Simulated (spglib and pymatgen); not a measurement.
Cs2WBr6: a form to analyse

A powder of Cs2WBr6 is cubic.

Simulated powder pattern, Cu Kα, λ = 1.54184 Å (kinematic, ideal powder, no thermal factors, no anomalous dispersion; the 18 strongest lines at most, above 1 %, up to 2θ = 90°):

| 2θ (°) | I/Imax (%) |
|---|---|
| 14.14 | 62 |
| 23.19 | 46 |
| 27.26 | 21 |
| 28.50 | 73 |
| 33.02 | 100 |
| 40.74 | 20 |
| 43.33 | 19 |
| 47.40 | 70 |
| 49.71 | 16 |
| 53.41 | 12 |
| 56.24 | 28 |
| 58.98 | 24 |
| 60.98 | 11 |
| 64.24 | 12 |
| 69.28 | 11 |
| 76.55 | 10 |
| 78.91 | 29 |
| 88.24 | 22 |

### Question
Index the lines and give the lattice centring and cell parameters.

### Answer
With 1/d² = (h² + k² + l²)/a², the values of sin²θ stand in the ratios 3 : 8 : 11 : 12 : 16 : 24 : 27 : 32 : 35 : 40 : 44 : 48 : 51 : 56 : 64 : 76 : 80 : 96. Centring F, a = 10.8503 Å, b = 10.8503 Å, c = 10.8503 Å, α = 90.00°, β = 90.00°, γ = 90.00°. Lines: 14.14° (111), 23.19° (220), 27.26° (311), 28.50° (222), 33.02° (400), 40.74° (422), 43.33° (511)+(333), 47.40° (440), 49.71° (531), 53.41° (620), 56.24° (622), 58.98° (444), 60.98° (551)+(711), 64.24° (642), 69.28° (800), 76.55° (662), 78.91° (840), 88.24° (844). The structure behind the pattern has space group Fm-3m (No. 225); the lines alone need not fix it.

Coordinates from mp-541753 of the Materials Project (computed, not measured). (spglib and pymatgen; tolerance 0.01 Å.)
